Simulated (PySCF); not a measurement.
Al(AsH2)(F)(OMe) (CH5AlAsFO), SMILES C[O][Al]([F])[AsH2]. Atoms are numbered in the order given.

```xyz
10

Al    -0.1817     0.5696    -0.3861
As     0.5497    -0.8007     1.4645
H     -0.5803    -1.7934     1.1810
H     -0.3112     0.0154     2.4319
F     -0.2700     2.2298    -0.2315
O     -0.5123    -0.1413    -1.8789
C     -0.8926     0.1801    -3.1867
H     -0.1360    -0.1803    -3.9063
H     -1.8507    -0.3077    -3.4405
H     -1.0148     1.2683    -3.3394
```
Charge 0, spin multiplicity 1.

The structure is a stationary point at B3LYP-D3(BJ)/def2-SVP. The structure was generated by enumeration; whether it is a known compound was not checked. The values are those of a single conformer.

Calculation: PBE/pcSseg-1 (PySCF).

GIAO shieldings, no solvent; atoms alike by connectivity are averaged. δ = σ(ref) − σ: ⁷⁵As against AsH3 (σ = 1870.9 ppm); ¹H against TMS (σ = 31.49 ppm); ¹⁹F against CFCl3 (σ = 133.6 ppm); ¹⁷O against H2O (σ = 334.3 ppm); ¹³C against TMS (σ = 182.0 ppm), references at their B3LYP-D3(BJ)/def2-TZVP geometries, non-relativistic.

Question: Estimate the chemical shifts. (Estimate from the structure and the level; the computed values follow.)

Answer: 
| nucleus | atoms | count | δ (ppm) |
|---|---|---|---|
| ⁷⁵As | As2 | 1 | -185.3 |
| ¹H | H8, H9, H10 | 3 | 4.47 |
| ¹H | H3, H4 | 2 | 1.50 |
| ¹⁹F | F5 | 1 | -152.0 |
| ¹⁷O | O6 | 1 | 59.5 |
| ¹³C | C7 | 1 | 59.4 |
